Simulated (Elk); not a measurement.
A self-consistent single point of HfC (I4mm, 2 atoms in the cell) with Elk.

Method: LDA (PW92), all-electron FP-LAPW, Elk's shipped species files, APW+lo basis with extra local orbitals (Elk).

```yaml
crystal:
  lattice:
    - [0.00000, 2.33160, 2.33160]
    - [2.33160, 0.00000, 2.33160]
    - [2.33160, 2.33160, 0.00000]
  atoms:
    - { symbol: Hf, position: [0.01072, 0.01072, 0.98928] }
    - { symbol: C, position: [0.50000, 0.50000, 0.50000] }
```

Reference input (self-consistent single point, DFT, LDA (PW92), all-electron FP-LAPW, Elk's shipped species files, APW+lo basis with extra local orbitals): xctype = 3; rgkmax = 7.5; stype = 3; swidth = 0.00367493 Ha; ngridk = 6 6 6; tforce = true; gmaxvr = 18 1/bohr; lmaxapw = 10; lmaxo = 8; nxlo = 2; lorbcnd = true; lradstp = 2. This run's input differs from it in these lines:

```diff
@@ -43,3 +43,3 @@
 swidth
-  0.00367493
+  0.0367493
 
@@ -66,3 +66,3 @@
 ngridk
-  6 6 6
+  10 10 10
```

Output (repeated stretches shortened):

```
│ Self-consistent loop started │
│ Loop number : 1 │
 total energy                :     -15117.1433122
│ Loop number : 2 │
 total energy                :     -15117.8062700
RMS change in Kohn-Sham potential (target) :   0.2182254725     (  0.1000000000E-05)
Absolute change in total energy (target)   :   0.6629577495     (  0.1000000000E-03)
│ Loop number : 3 │
 total energy                :     -15120.3666483
RMS change in Kohn-Sham potential (target) :   0.1756789571     (  0.1000000000E-05)
Absolute change in total energy (target)   :    2.726117741     (  0.1000000000E-03)
│ Loop number : 4 │
   [... lines left out ...]
Absolute change in total energy (target)   :   0.1491652785E-02 (  0.1000000000E-03)
│ Loop number : 14 │
 total energy                :     -15126.7380883
RMS change in Kohn-Sham potential (target) :   0.2754766105E-06 (  0.1000000000E-05)
Absolute change in total energy (target)   :   0.3201485633E-03 (  0.1000000000E-03)
│ Loop number : 15 │
 total energy                :     -15126.7380892
RMS change in Kohn-Sham potential (target) :   0.6145941121E-07 (  0.1000000000E-05)
Absolute change in total energy (target)   :   0.8100917876E-04 (  0.1000000000E-03)
Convergence targets achieved

│ Loop number : 16 │

Energies :
 Fermi                       :     0.437973174128
 total energy                :     -15126.7380842

Density of states at Fermi energy :    18.12832692
 (states/Hartree/unit cell)

Estimated indirect band gap :   0.1038046514E-01
 from k-point    154 to k-point     21
Estimated direct band gap   :   0.2989647567E-01
 at k-point     56

Charges :
 core                        :    48.00000000
 valence                     :    30.00000000
 interstitial                :    3.640314054
 muffin-tins (core leakage)
  species :    1 (Hf)
   atom    1                 :    69.75261506     (  0.4522323188E-05)
  species :    2 (C)
   atom    1                 :    4.607070883     (  0.2629323948E-04)
 total in muffin-tins        :    74.35968595
   [... lines left out ...]
   total force               :     0.00000000    0.00000000   -0.00741762
   total magnitude           :     0.00741762
 species :    2 (C)
  atom :    1
   Hellmann-Feynman          :    -0.00000000    0.00000000    0.00361961
   IBS                       :     0.00000000    0.00000000    0.00379801
   total force               :     0.00000000    0.00000000    0.00741762
   total magnitude           :     0.00741762
```

The run converged in 16 iterations. The count includes the last loop, which Elk runs after its targets are met. Against the reference run the free energy falls by 484 meV/atom.

The starting cell has typed, rounded lattice constants, without a prior relaxation at this level. Its lattice was rescaled by up to half a per cent. One atom was moved a little off its site on purpose. Spin-orbit coupling is off. Values depend on the basis (sphere radii, cutoffs, local orbitals), which need not be converged. The log's line on a gap gives a spacing of levels on this mesh, which the program prints for metals too.

Cost on one core of a shared machine: roughly 4 min.
